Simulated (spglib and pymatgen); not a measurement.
The cell below is in an arbitrary setting: basis, origin, orientation and order of atoms are not standard.

```
TmRh3C
1.0
   -1.75284    -5.05419    -2.33044
   -2.77816    -2.87505     1.01981
   -1.84777    -0.17675    -5.53198
C Rh Tm
1 3 1
Direct
  0.98249   0.64819   0.32693
  0.98249   0.14819   0.32693
  0.48249   0.14819   0.82693
  0.48249   0.14819   0.32693
  0.98249   0.14819   0.82693
```

Reduce this cell to its standard setting and name the space group.

Cubic, point group m-3m, Pearson symbol cP5, anti-perovskite structure; the primitive cell holds 5 atoms. Sites, in one of the equivalent choices of origin:

Space group Pm-3m (No. 221); a = 4.126 Å, b = 4.126 Å, c = 4.126 Å, α = 90.00°, β = 90.00°, γ = 90.00°

```csv
atom,site,symmetry,x,y,z
Tm,1a,m-3m,0.0000,0.0000,0.0000
Rh,3c,4/mm.m,0.0000,0.5000,0.5000
C,1b,m-3m,0.5000,0.5000,0.5000
```

Coordinates from mp-10714 of the Materials Project (computed, not measured). Worked out with spglib and pymatgen to 0.01 Å.
